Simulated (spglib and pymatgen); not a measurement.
Li3YSb2: trigonal, a = 4.5315 Å, b = 4.5315 Å, c = 7.1874 Å, α = 90.00°, β = 90.00°, γ = 120.00°.

Problem. Compute d for (-2 2 1) and (203) and their interplanar angle.

Solution. d(-2 2 1) = 1.893 Å, d(203) = 1.518 Å, angle between normals 101.9°; both lie in the zone [3 4 -2].

Problem. Give the spacings of the planes (311) and (023) and the angle between them.

Solution. d(311) = 1.076 Å, d(023) = 1.518 Å, angle between normals 51.3°; both lie in the zone [1 -9 6].

Problem. Give the spacings of the planes (1 -2 1) and (3 -2 -1) and the angle between them.

Solution. d(1 -2 1) = 2.161 Å, d(3 -2 -1) = 1.453 Å, angle between normals 56.6°; both lie in the zone [111].

Structure: Materials Project mp-1206280, relaxed with DFT. Worked out with spglib and pymatgen to 0.01 Å.
